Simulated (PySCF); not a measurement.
Gas-phase reaction: 2 MoO₂Cl₂ + 2 O₃ → Mo₂O₆ + 4 ClO

Energies from PySCF (xtb for GFN2), thermal terms from the rigid-rotor harmonic-oscillator model, ideal gas at 1 bar. † marks an energy on the PBE0/def2-TZVP geometry and frequencies; other levels use their own. Open shells (unrestricted): ClO (multiplicity 2); the rest are closed-shell singlets. GFN2 has no spin-polarisation term. Spin-orbit splitting is ignored; it lowers the true energy and changes the entropy of ClO. Mo: scalar-relativistic def2 core potential, no spin-orbit coupling. Strong static correlation: O₃.

ωB97M-V/def2-TZVP† gives ΔH°(298 K) = 142 kJ.

Task: What do r2SCAN/def2-TZVP†, BLYP/def2-TZVP†, GFN2-xTB give?

Result: r2SCAN/def2-TZVP†: 190 kJ; BLYP/def2-TZVP†: 195 kJ; GFN2-xTB: 491 kJ. For scale, ΔH°(298 K) is 142 kJ at this level, 142 kJ at ωB97X-V/def2-TZVP†, and runs from 119 to 491 kJ over the 13 levels computed.
